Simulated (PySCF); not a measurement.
Delta-SCF ions had no search for a lower state. Excitations are Tamm–Dancoff values on a coarser integration grid. The basis has no diffuse functions, so Rydberg states are missing or too high.

Cartesian coordinates (Å):
SMILES: CCC1=CC1
```xyz
13

C      1.8667     0.3348    -0.0921
C      0.7359    -0.6119     0.3049
C     -0.6071    -0.0614     0.0483
C     -1.3793     0.8818    -0.3717
C     -2.0809    -0.3438     0.1523
H      1.7986     1.2732     0.4603
H      2.8405    -0.1119     0.1145
H      1.8192     0.5703    -1.1564
H      0.8269    -1.5648    -0.2286
H      0.8064    -0.8709     1.3674
H     -1.5119     1.8595    -0.7983
H     -2.5467    -1.0411    -0.5445
H     -2.5682    -0.3139     1.1273
```
Charge 0, multiplicity 1.

Problem. What is the computed S1–T1 gap (TDA), total energy, dipole moment, HOMO–LUMO gap, T1 excitation (TDA), brightest of the four lowest singlets (TDA), vertical ionisation energy (Delta-SCF) and S1 excitation (TDA) (PBE-D3(BJ)/def2-TZVP // B3LYP-D3(BJ)/def2-TZVP (PySCF))?

Solution. 
The S1–T1 gap (TDA) is 1.96 eV and the total energy is -195.0638 Ha. The dipole moment is 0.98 D and the HOMO–LUMO gap is 5.19 eV. The T1 excitation (TDA) is 4.29 eV. The brightest of the four lowest singlets (TDA) is 6.56 eV. The vertical ionisation energy (Delta-SCF) comes out as 8.92 eV. The S1 excitation (TDA) is 6.25 eV.
